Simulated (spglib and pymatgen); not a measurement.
```cif
data_Rh6Zn2
_chemical_formula_sum 'Zn2 Rh6'
_space_group_name_H-M_alt 'I4/mmm'
_space_group_IT_number 139
_space_group_name_Hall '-I 4 2'
_cell_length_a 3.79628
_cell_length_b 3.79628
_cell_length_c 7.57636
_cell_angle_alpha 90.000
_cell_angle_beta 90.000
_cell_angle_gamma 90.000
loop_
_atom_site_label
_atom_site_type_symbol
_atom_site_symmetry_multiplicity
_atom_site_Wyckoff_symbol
_atom_site_fract_x
_atom_site_fract_y
_atom_site_fract_z
_atom_site_occupancy
Zn1 Zn 2 a 0.00000 0.00000 0.00000 1
Rh1 Rh 4 d 0.00000 0.50000 0.25000 1
Rh2 Rh 2 b 0.00000 0.00000 0.50000 1
```

**Question.** How many optical modes are there at Γ, of which symmetry, and which show in IR and Raman spectra?

**Answer.** Point group 4/mmm, 4 atoms in the primitive cell, 12 modes. Γ = B1g + Eg + 3A2u + 3Eu. Acoustic: A2u + Eu. IR active: 2A2u + 2Eu. Raman active: B1g + Eg. Silent: none. (Labels as in phonopy's character tables, standard setting.)

**Question.** State what symmetry allows for the dielectric, piezoelectric and elastic tensors.

**Answer.** 
| Property | Value |
|---|---|
| Point group | 4/mmm |
| Centre of inversion | yes |
| Chiral (Sohncke) group | no |
| Spontaneous polarisation | forbidden |
| Dielectric tensor | 2 independent; non-zero ε11, ε22, ε33 |
| Piezoelectric tensor | all zero |
| Elastic tensor | 6 independent; non-zero C11, C12, C13, C22, C23, C33, C44, C55, C66 |

(Cartesian frame: a along x, b in the xy plane; Voigt indices.)

The structure is the DFT-relaxed one (GGA, GGA+U or r2SCAN) of Materials Project entry mp-971779. Worked out with spglib and pymatgen to 0.01 Å.
